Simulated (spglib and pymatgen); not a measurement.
# RbIO$_{3}$: a form to analyse

Space group R3m, hexagonal axes (No. 160); a = 6.3755 Å, b = 6.3755 Å, c = 7.8663 Å, α = 90.00°, β = 90.00°, γ = 120.00°

```
atom  site  symmetry       x       y       z
----  ----  --------  ------  ------  ------
Rb      3a        3m  0.0000  0.0000  0.5156
I       3a        3m  0.0000  0.0000  0.0010
O       9b        .m  0.3769  0.1885  0.2250
```

Q: Which lines does a powder of this crystal give with Cu Kα radiation (λ = 1.54184 Å)?

A: Simulated powder pattern, Cu Kα, λ = 1.54184 Å (kinematic, ideal powder, no thermal factors, no anomalous dispersion; the 30 strongest lines at most, above 1 %, up to 2θ = 90°):

```tsv
2θ (°)	d (Å)	I/Imax (%)	hkl
19.64	4.519	21	(1 0 -1 1)
27.85	3.203	100	(0 1 -1 2)
27.99	3.188	93	(1 1 -2 0)
34.20	2.622	2.3	(0003)
39.90	2.260	56	(2 0 -2 2)
44.75	2.025	3.2	(1 1 -2 3)
44.94	2.017	3.0	(2 1 -3 1)
49.18	1.853	19	(1 0 -1 4)
49.44	1.843	35	(1 2 -3 2)
49.53	1.840	18	(3 0 -3 0)
57.54	1.602	15	(0 2 -2 4)
57.85	1.594	18	(2 2 -4 0)
61.56	1.506	1.5	(3 0 -3 3)+(0 3 -3 3)
61.71	1.503	1.2	(1 3 -4 1)
65.18	1.431	20	(2 1 -3 4)
65.40	1.427	18	(3 1 -4 2)
68.67	1.367	1.5	(2 0 -2 5)
68.95	1.362	1.2	(2 2 -4 3)
72.03	1.311	2.0	(0006)
72.58	1.302	8.2	(0 4 -4 2)
75.71	1.256	1.1	(1 2 -3 5)
76.12	1.251	1.1	(3 2 -5 1)
78.96	1.213	11	(1 1 -2 6)
79.29	1.208	9.9	(1 3 -4 4)
79.49	1.206	11	(2 3 -5 2)
79.56	1.205	10	(4 1 -5 0)
86.05	1.130	4.8	(4 0 -4 4)
```

The structure is the DFT-relaxed one (GGA, GGA+U or r2SCAN) of Materials Project entry mp-27193. (spglib and pymatgen; tolerance 0.01 Å.)
